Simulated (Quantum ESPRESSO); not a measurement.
# Worked example: self-consistent single point of SrTiO3 (Pm-3m, 5 atoms in the cell) in Quantum ESPRESSO

Level of theory: PBE, PseudoDojo standard norm-conserving (PBE) pseudopotentials (plane waves; Quantum ESPRESSO).

Input:

```fortran
&CONTROL
   calculation = 'scf',
   prefix = 'run',
   outdir = './tmp',
   pseudo_dir = './',
   tprnfor = .true.,
   tstress = .true.,
/
&SYSTEM
   ibrav = 1,
   celldm(1) = 7.5380381426,
   nat = 5,
   ntyp = 3,
   ecutwfc = 85,
   occupations = 'smearing',
   smearing = 'fermi-dirac',
   degauss = 0.00147,
/
&ELECTRONS
   conv_thr = 1.0d-9,
/
ATOMIC_SPECIES
Sr    87.6200  Sr.upf
Ti    47.8670  Ti.upf
O     15.9990  O.upf
ATOMIC_POSITIONS {angstrom}
Sr    0.0000000000    0.0000000000    0.0000000000
Ti    1.9944790000    1.9944790000    1.9944790000
O     1.9944790000    0.0000000000    1.9944790000
O     0.0000000000    1.9944790000    1.9944790000
O     1.9944790000    1.9944790000    0.0000000000
K_POINTS {automatic}
6 6 6  0 0 0
```

Output, abridged:

```
     G-vector sticks info
     --------------------
     sticks:   dense  smooth     PW     G-vecs:    dense   smooth      PW
     Sum        1541    1541    437                45385    45385    7123

     bravais-lattice index     =            1
     lattice parameter (alat)  =       7.5380  a.u.
     unit-cell volume          =     428.3265 (a.u.)^3
     number of atoms/cell      =            5
     number of atomic types    =            3
     number of electrons       =        40.00
     number of Kohn-Sham states=           24
     kinetic-energy cutoff     =      85.0000  Ry
     charge density cutoff     =     340.0000  Ry
     scf convergence threshold =      1.0E-09
     mixing beta               =       0.7000
     number of iterations used =            8  plain     mixing
     Exchange-correlation= PBE
                           (   1   4   3   4   0   0   0)

     crystal axes: (cart. coord. in units of alat)
               a(1) = (   1.000000   0.000000   0.000000 )
               a(2) = (   0.000000   1.000000   0.000000 )
               a(3) = (   0.000000   0.000000   1.000000 )

     reciprocal axes: (cart. coord. in units 2 pi/alat)
               b(1) = (  1.000000  0.000000  0.000000 )
               b(2) = (  0.000000  1.000000  0.000000 )
               b(3) = (  0.000000  0.000000  1.000000 )

     ./Sr.upf
     Pseudo is Norm-conserving + core correction, Zval = 10.0
     Using radial grid of 1834 points,  6 beta functions with:

     ./Ti.upf
     Pseudo is Norm-conserving + core correction, Zval = 12.0
     Using radial grid of 1586 points,  6 beta functions with:

     ./O.upf
     Pseudo is Norm-conserving + core correction, Zval =  6.0
     Using radial grid of  936 points,  5 beta functions with:

     atomic species   valence    mass     pseudopotential
     Sr               10.00    87.62000     Sr( 1.00)
     Ti               12.00    47.86700     Ti( 1.00)
     O                 6.00    15.99900     O ( 1.00)

     48 Sym. Ops., with inversion, found

   Cartesian axes

     site n.     atom                  positions (alat units)
         1        Sr     tau(   1) = (   0.0000000   0.0000000   0.0000000  )
         2        Ti     tau(   2) = (   0.5000000   0.5000000   0.5000000  )
         3        O      tau(   3) = (   0.5000000   0.0000000   0.5000000  )
         4        O      tau(   4) = (   0.0000000   0.5000000   0.5000000  )
         5        O      tau(   5) = (   0.5000000   0.5000000   0.0000000  )

     number of k points=    20  Fermi-Dirac smearing, width (Ry)=  0.0015
                       cart. coord. in units 2pi/alat
        k(    1) = (   0.0000000   0.0000000   0.0000000), wk =   0.0092593
        k(    2) = (   0.0000000   0.0000000   0.1666667), wk =   0.0555556
        k(    3) = (   0.0000000   0.0000000   0.3333333), wk =   0.0555556
   [... 17 lines left out ...]

     Dense  grid:    45385 G-vectors     FFT dimensions: (  45,  45,  45)

     Initial potential from superposition of free atoms

     starting charge      39.9901, renormalised to      40.0000

     Self-consistent Calculation

     iteration #  1     ecut=    85.00 Ry     beta= 0.70
     Davidson diagonalization with overlap
     ethr =  1.00E-02,  avg # of iterations =  2.0

     total energy              =    -286.02602666 Ry
     estimated scf accuracy    <       1.91431064 Ry

     iteration #  2     ecut=    85.00 Ry     beta= 0.70
     Davidson diagonalization with overlap
     ethr =  4.79E-03,  avg # of iterations =  5.3

     total energy              =    -283.08324910 Ry
     estimated scf accuracy    <      27.19355821 Ry

     iteration #  3     ecut=    85.00 Ry     beta= 0.70
     Davidson diagonalization with overlap
     ethr =  4.79E-03,  avg # of iterations =  5.0

     total energy              =    -287.10199517 Ry
     estimated scf accuracy    <       0.59843535 Ry

   [... 10 blocks of this kind left out ...]

     iteration # 14     ecut=    85.00 Ry     beta= 0.70
     Davidson diagonalization with overlap
     ethr =  1.24E-10,  avg # of iterations =  4.8

     total energy              =    -287.07945735 Ry
     estimated scf accuracy    <          3.6E-09 Ry

     iteration # 15     ecut=    85.00 Ry     beta= 0.70
     Davidson diagonalization with overlap
     ethr =  8.89E-12,  avg # of iterations =  4.7

     End of self-consistent calculation

          k = 0.0000 0.0000 0.0000 (  5695 PWs)   bands (ev):

   -47.4922 -23.7482 -23.7225 -23.7225 -23.7225  -7.9592  -7.0328  -7.0328
    -5.7157  -5.7157  -5.7157   6.4215   6.4215   6.4215   8.1149   8.1149
     8.1149   8.7931   8.7931   8.7931  10.9610  10.9610  10.9610  13.1203

          k = 0.0000 0.0000 0.1667 (  5634 PWs)   bands (ev):

   -47.4919 -23.7830 -23.7220 -23.7220 -23.6964  -7.9745  -7.0432  -7.0247
    -5.7067  -5.7067  -5.5568   6.0982   6.4180   6.4180   7.8033   7.8033
     7.9139   8.0979   8.6568   8.6568  10.9947  11.4744  11.4744  13.1222

   [... 18 blocks of this kind left out ...]

     the Fermi energy is    10.1558 ev

!    total energy              =    -287.07945736 Ry
     estimated scf accuracy    <          2.5E-10 Ry
     smearing contrib. (-TS)   =       0.00000000 Ry
     internal energy E=F+TS    =    -287.07945736 Ry

     The total energy is F=E-TS. E is the sum of the following terms:
     one-electron contribution =     -81.90227357 Ry
     hartree contribution      =      62.20154256 Ry
     xc contribution           =     -59.34468967 Ry
     ewald contribution        =    -208.03403668 Ry

     convergence has been achieved in  15 iterations

     Forces acting on atoms (cartesian axes, Ry/au):

     atom    1 type  1   force =     0.00000000    0.00000000    0.00000000
   [... zero for the other atoms too ...]

     Total force =     0.000000     Total SCF correction =     0.000000

          total   stress  (Ry/bohr**3)                   (kbar)     P=      -65.73
  -0.00044681   0.00000000   0.00000000          -65.73        0.00        0.00
   0.00000000  -0.00044681   0.00000000            0.00      -65.73        0.00
   0.00000000   0.00000000  -0.00044681            0.00        0.00      -65.73

   JOB DONE.
```

The run converged in 15 iterations.

The starting cell has typed, rounded lattice constants, without a prior relaxation at this level. Its lattice was rescaled by a random factor within 2.5 % of one. With a pressure of about -7 GPa the cell is away from its equilibrium volume at this level.

Cost on one core of a shared machine: roughly 40 s.
